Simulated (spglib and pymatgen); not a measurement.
```xyz
2
Lattice="2.7960 0.0000 0.0000 0.0000 2.7960 0.0000 0.0000 0.0000 3.9529" Properties=species:S:1:pos:R:3 pbc="T T T"
Ti     1.3980     1.3980     1.9764
Ga     0.0000     0.0000     0.0000
```

### Question
Reduce this cell to its standard setting and name the space group.

### Answer
Tetragonal, point group 4/mmm, Pearson symbol tP2; the primitive cell holds 2 atoms. Sites, in one of the equivalent choices of origin:

Space group P4/mmm (No. 123); a = b = 2.7960 Å, c = 3.9529 Å, α = β = γ = 90.00°

```
atom  site  symmetry       x       y       z
----  ----  --------  ------  ------  ------
Ti      1d     4/mmm  0.5000  0.5000  0.5000
Ga      1a     4/mmm  0.0000  0.0000  0.0000
```

The structure is the DFT-relaxed one (GGA, GGA+U or r2SCAN) of Materials Project entry mp-2767. Worked out with spglib and pymatgen to 0.01 Å.
